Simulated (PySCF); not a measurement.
Gas-phase reaction: 2 GeHF3 → 2 GeF3 + H2

Method: PySCF energies plus ideal-gas RRHO corrections (1 bar). † marks an energy on the PBE0/def2-TZVP geometry and frequencies; other levels use their own. MP2 freezes the core. Open shells (unrestricted): GeF3 (multiplicity 2); the rest are closed-shell singlets. Ge: all electrons, no relativistic terms. GeHF3, GeF3: computed as isolated molecules; such fragments, hydroxides, amides, oligomers or adducts are transient or little studied in the gas. MP2 isn't extrapolated to the basis-set limit; its ΔH°(298 K) is 314.6 kJ in def2-SVP and 309.9 kJ in def2-TZVPP. The harmonic model lacks anharmonicity and excited electronic states, which grow with temperature; levels with a mode under 35 cm⁻¹ are left out.

| level | ΔE electronic, kJ | ΔH°(298 K), kJ | ΔS°(298 K), J/K | ΔG°(1600 K), kJ |
|---|---|---|---|---|
| MP2/def2-TZVPP† | 321 | 310 | 141 | 79 |
| PBE/def2-SVP | 278 | 267 | 143 | 33 |
| PBE/def2-TZVP† | 263 | 252 | 141 | 21 |
| PBE0/def2-SVP† | 308 | 297 | 141 | 66 |
| PBE0/def2-TZVP | 292 | 281 | 141 | 50 |
| LDA/def2-TZVP† | 318 | 306 | 141 | 75 |
ΔH° is lowest at PBE/def2-TZVP† and highest at MP2/def2-TZVPP†. No reference value is set beside these.
